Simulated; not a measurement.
Input and output of a self-consistent single point for the (001) slab of AuAl2 (cut from a parent of space group no. 225; 12 atoms in the cell) (unnamed code).

Computed with revPBE, PAW files made with PBE (plane waves; the unnamed code).

```
CELL_PARAMETERS angstrom
      4.24264     0.00000     0.00000
     -4.24264     4.24264     0.00000
      0.00000     0.00000    26.50000
ATOMIC_POSITIONS crystal
  Al 0.52701 0.00688 0.41508
  Al 0.48719 0.49752 0.41381
  Al 0.50730 0.51399 0.30335
  Al 0.51456 0.99610 0.30431
  Al 0.50554 0.97640 0.64439
  Al 0.52680 0.50469 0.64082
  Al 0.46338 0.49007 0.52614
  Al 0.50586 0.02772 0.52957
  Au 0.00389 0.00165 0.46953
  Au 0.94839 0.46755 0.36213
  Au 0.02485 0.02126 0.69610
  Au 0.98521 0.49616 0.58157
```

Reference input (self-consistent single point, DFT, revPBE, plane waves, PAW files made with PBE): kpoints.mp_grid.grid = 7 5 1; hamiltonian.xc = revpbe; hamiltonian.pseudopotentials = {kind: paw} (the program's default PAW files); scf.occupations.method = gaussian; scf.occupations.width = 0.0073 Ry. This run's input differs from it in these lines:

Input for the unnamed code:
```diff
@@ -20,3 +20,3 @@
   mp_grid:
-    grid: [7, 5, 1]
+    grid: [17, 12, 1]
 hamiltonian:
```

Log, with long lists cut:

```
SCF iter   1: F=—  HF=-56968.468083 eV  |F-HF|=—  |Δ(HF+E_count)|=         —  Δρ=5.76e-2  dr2=2.56e1  ethr=3.10e-3  ⟨swp⟩=11.4  Hψ=34088  notcnv=0  defer=21
all-band conjugate gradients solve this SCF's bands
preconditioner: auto → LDOS
SCF iter   2: F=—  HF=-56969.210580 eV  |F-HF|=—  |Δ(HF+E_count)|=   7.42e-1  Δρ=5.78e-2  dr2=1.97e1  ethr=3.10e-3  ⟨swp⟩=4.0  Hψ=17791  notcnv=0  defer=556
   [... lines left out ...]
SCF iter   7: F=—  HF=-56963.882405 eV  |F-HF|=—  |Δ(HF+E_count)|=   1.06e-4  Δρ=7.02e-5  dr2=3.29e-5  ethr=3.39e-7  ⟨swp⟩=2.0  Hψ=9343  notcnv=0  defer=541
SCF iter   8: F=—  HF=-56963.882325 eV  |F-HF|=—  |Δ(HF+E_count)|=   7.99e-5  Δρ=1.87e-5  dr2=2.86e-6  ethr=3.29e-8  ⟨swp⟩=2.1  Hψ=9681  notcnv=0  defer=541
SCF iter   9: F=—  HF=-56963.882328 eV  |F-HF|=—  |Δ(HF+E_count)|=   2.78e-6  Δρ=8.29e-6  dr2=5.06e-7  ethr=2.86e-9  ⟨swp⟩=3.2  Hψ=12014  notcnv=0  defer=541
SCF iter  10: F=-56963.882328 eV  HF=-56963.882328 eV  |F-HF|=6.24e-8  |Δ(HF+E_count)|=   9.96e-8  Δρ=2.65e-6  dr2=4.73e-8  ethr=1.00e-10  ⟨swp⟩=19.2  Hψ=36024  notcnv=0
SCF 1 converged in 10 iterations: F = -56963.882328 eV  dr2 = 4.73e-8
Free energy (F): -56963.882328 eV
Internal energy: -56963.861557 eV  (E = F + TS)
E sigma→0 (E₀):  -56963.871943 eV
Entropy (-TS):   -0.020770 eV (-1.731 meV/atom)
Fermi energy:    2.905422 eV
--- Forces (eV/Å), atoms counted from 1 ---
  atom   1  Al    -0.62406268    -1.06652516     0.31587162
  atom   2  Al     0.02196406     0.20480845     0.21989447
  atom   3  Al    -0.07094793     0.01657224    -0.25397101
  atom   4  Al    -0.04033239    -0.42734995    -0.38977922
  atom   5  Al    -0.72535929     0.33829479    -0.18572444
  atom   6  Al    -0.43628766     0.09084998     0.25683050
  atom   7  Al     0.43652798     0.46298044     0.02365773
  atom   8  Al     0.28194671    -1.15340025    -0.52414297
   [... lines left out ...]
  atom  12  Au     0.25634730     0.68347424     1.01544580
--- Stress (GPa, compression-positive) ---
        2.180407      -0.045436       0.101707
       -0.045436       2.088543       0.198532
        0.101707       0.198532       2.232859
  P = ⅓ Tr σ = 2.1673 GPa (21.673 kbar)
  The stress holds the Pulay correction. Without it, at fixed plane waves, as pw.x and ABINIT print it: P = 2.1479 GPa
```

The run converged in 10 iterations. Against the reference run the free energy rises by 2.3 meV/atom and the largest force hardly changes (1.730 to 1.727 eV/Å).

The starting cell has typed, rounded lattice constants, without a prior relaxation at this level. The slab is cut from that crystal, and its faces are unrelaxed. Its atoms were displaced at random. Spin-orbit coupling is off. The two faces of this cut differ, and no dipole correction was used. Forces in this geometry exceed 1 eV/Å.

Cost on one core of a shared machine: roughly 4 min.
